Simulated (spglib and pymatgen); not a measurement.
```
CELL_PARAMETERS angstrom
     -2.01975     2.01975     5.32383
      2.01975    -2.01975     5.32383
      2.01975     2.01975    -5.32383
ATOMIC_POSITIONS crystal
  Dy 0.00000 0.00000 0.00000
  Ga 0.61341 0.61341 0.00000
  Ga 0.38659 0.38659 0.00000
  Ga 0.75000 0.25000 0.50000
  Cu 0.25000 0.75000 0.50000
```

Question: Compute the reciprocal basis b1, b2, b3 (a_i·b_j = 2π δ_ij).

Answer: rows in 1/Å:
```
0.0000  1.5554  0.5901
1.5554  0.0000  0.5901
1.5554  1.5554  0.0000
```

Zone volume 2.855 Å⁻³.

Question: How many irreducible k-points remain of a Γ-centred 8×8×8 mesh, with time reversal?

Answer: 59 of 512.

The structure is the DFT-relaxed one (GGA, GGA+U or r2SCAN) of Materials Project entry mp-1225592. (spglib and pymatgen; tolerance 0.01 Å.)
